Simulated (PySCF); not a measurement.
Gas-phase reaction: 2 Al(CH3)3 + 2 C3H8 → Al2H6 + 4 C3H7 (i-propyl)

Computed with PySCF and rigid-rotor harmonic-oscillator thermochemistry at 1 bar. † marks an energy on the PBE0/def2-TZVP geometry and frequencies; other levels use their own. CCSD(T) freezes the core. 6-31G* has spherical d functions here. Open shells (unrestricted): C3H7 (i-propyl) (multiplicity 2); the rest are closed-shell singlets. Al2H6: computed as isolated molecules; such fragments, hydroxides, amides, oligomers or adducts are transient or little studied in the gas. CCSD(T) isn't extrapolated to the basis-set limit.

CCSD(T)/def2-SVP† gives ΔH°(298 K) = 717 kJ.

Problem. What do M06-2X/def2-TZVP†, HF/6-31G*, r2SCAN/def2-TZVP† give?

Solution. M06-2X/def2-TZVP†: 816 kJ; HF/6-31G*: 519 kJ; r2SCAN/def2-TZVP†: 707 kJ. For scale, ΔH°(298 K) is 717 kJ at this level, 795 kJ at ωB97M-V/def2-TZVP†, and runs from 519 to 844 kJ over the 18 levels computed.
